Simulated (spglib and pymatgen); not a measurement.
An unreduced description of a crystal follows.

```yaml
crystal:
  lattice:
    - [2.94104, -6.87747, -3.31933]
    - [6.92994, 8.84012, -2.08861]
    - [-2.52620, 0.03164, 7.78361]
  atoms:
    - { symbol: Rh, position: [0.84782, 0.27094, 0.77185] }
    - { symbol: Rh, position: [0.15318, 0.24296, 0.41054] }
    - { symbol: Rh, position: [0.68116, 0.77094, 0.93852] }
    - { symbol: Rh, position: [0.31984, 0.74296, 0.24387] }
    - { symbol: Si, position: [0.83231, 0.25623, 0.25674] }
    - { symbol: Si, position: [0.83495, 0.75767, 0.25939] }
    - { symbol: Si, position: [0.66725, 0.75623, 0.42421] }
    - { symbol: Si, position: [0.16605, 0.75623, 0.42421] }
    - { symbol: Si, position: [0.66749, 0.25767, 0.92565] }
    - { symbol: Si, position: [0.33351, 0.25623, 0.75795] }
    - { symbol: Si, position: [0.66749, 0.25767, 0.42445] }
    - { symbol: Si, position: [0.83495, 0.75767, 0.75818] }
    - { symbol: Si, position: [0.16605, 0.75623, 0.92301] }
    - { symbol: Si, position: [0.16869, 0.25767, 0.92565] }
    - { symbol: Si, position: [0.33375, 0.75767, 0.75818] }
    - { symbol: Si, position: [0.33351, 0.25623, 0.25674] }
    - { symbol: Y, position: [0.25449, 0.50695, 0.83721] }
    - { symbol: Y, position: [0.74651, 0.00695, 0.34519] }
    - { symbol: Y, position: [0.25050, 0.00695, 0.84120] }
    - { symbol: Y, position: [0.25449, 0.50695, 0.34918] }
    - { symbol: Y, position: [0.74651, 0.00695, 0.83322] }
    - { symbol: Y, position: [0.75050, 0.50695, 0.34120] }
    - { symbol: Y, position: [0.74252, 0.50695, 0.83721] }
    - { symbol: Y, position: [0.25848, 0.00695, 0.34519] }
```

### Question
Reduce this cell to its standard setting and name the space group.

### Answer
Hexagonal, point group 6/mmm, Pearson symbol hP24; the primitive cell holds 24 atoms. Sites, in one of the equivalent choices of origin:

Space group P6₃/mmc (No. 194); a = b = 8.1834 Å, c = 7.9729 Å, α = β = 90.00°, γ = 120.00°

```json
[
 {"atom": "Y", "site": "2b", "symmetry": "-6m2", "x": "0.0000", "y": "0.0000", "z": "0.2500"},
 {"atom": "Y", "site": "6h", "symmetry": "mm2", "x": "0.0080", "y": "0.5040", "z": "0.2500"},
 {"atom": "Si", "site": "12k", "symmetry": ".m.", "x": "0.3325", "y": "0.1663", "z": "0.0007"},
 {"atom": "Rh", "site": "4f", "symmetry": "3m.", "x": "0.6667", "y": "0.3333", "z": "0.0140"}
]
```

Coordinates from mp-1207724 of the Materials Project (computed, not measured). Worked out with spglib and pymatgen to 0.01 Å.
